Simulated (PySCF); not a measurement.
Gas-phase reaction: SnH3Cl → SnHCl + 2 H

Method: PySCF energies (xtb for GFN2) plus ideal-gas RRHO corrections (1 bar). † marks an energy on the PBE0/def2-TZVP geometry and frequencies; other levels use their own. MP2 and CCSD(T) freeze the core. Open shells (unrestricted): H (multiplicity 2); the rest are closed-shell singlets. GFN2 has no spin-polarisation term. Sn: scalar-relativistic def2 core potential, no spin-orbit coupling. SnH3Cl, SnHCl: computed as isolated molecules; such fragments, hydroxides, amides, oligomers or adducts are transient or little studied in the gas. MP2 isn't extrapolated to the basis-set limit; its ΔH°(298 K) is 441.7 kJ in def2-SVP and 446.4 kJ in def2-TZVPP. CCSD(T) isn't extrapolated to the basis-set limit; its ΔH°(298 K) is 455.1 kJ in def2-SVP and 473.7 kJ in def2-TZVPP. The harmonic model lacks anharmonicity and excited electronic states, which grow with temperature; levels with a mode under 35 cm⁻¹ are left out.

| level | ΔE electronic, kJ | ΔH°(298 K), kJ | ΔS°(298 K), J/K | ΔG°(1200 K), kJ |
|---|---|---|---|---|
| BLYP/def2-TZVP† | 458 | 428 | 227 | 144 |
| CCSD(T)/def2-TZVPP† | 503 | 474 | 227 | 189 |
| GFN2-xTB | 444 | 418 | 227 | 135 |
| MP2/def2-SVP† | 471 | 442 | 227 | 157 |
| MP2/def2-TZVPP† | 476 | 446 | 227 | 162 |
| PBE/def2-SVP | 462 | 434 | 227 | 151 |
| PBE0/def2-TZVP | 482 | 452 | 227 | 168 |
| r2SCAN/def2-TZVP† | 493 | 463 | 227 | 179 |
| LDA/def2-TZVP† | 540 | 510 | 227 | 226 |
| ωB97M-V/def2-TZVP† | 499 | 470 | 227 | 185 |
ΔH° is lowest at GFN2-xTB and highest at LDA/def2-TZVP†. No reference value is set beside these.
